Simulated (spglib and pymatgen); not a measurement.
**La3Dy structure problem**

```yaml
crystal:
  lattice:
    - [-2.61675, 2.61675, 5.23667]
    - [2.61675, -2.61675, 5.23667]
    - [2.61675, 2.61675, -5.23667]
  atoms:
    - { symbol: La, position: [0.75000, 0.25000, 0.50000] }
    - { symbol: La, position: [0.25000, 0.75000, 0.50000] }
    - { symbol: La, position: [0.50000, 0.50000, 0.00000] }
    - { symbol: Dy, position: [0.00000, 0.00000, 0.00000] }
```

Task: Write the same structure as an XYZ file.

Result: 
```xyz
4
Lattice="-2.6168 2.6168 5.2367 2.6168 -2.6168 5.2367 2.6168 2.6168 -5.2367" Properties=species:S:1:pos:R:3 pbc="T T T"
La     0.0000     2.6168     2.6183
La     2.6168     0.0000     2.6183
La     0.0000     0.0000     5.2367
Dy     0.0000     0.0000     0.0000
```

Structure: Materials Project mp-972908, relaxed with DFT. Worked out with spglib and pymatgen to 0.01 Å.
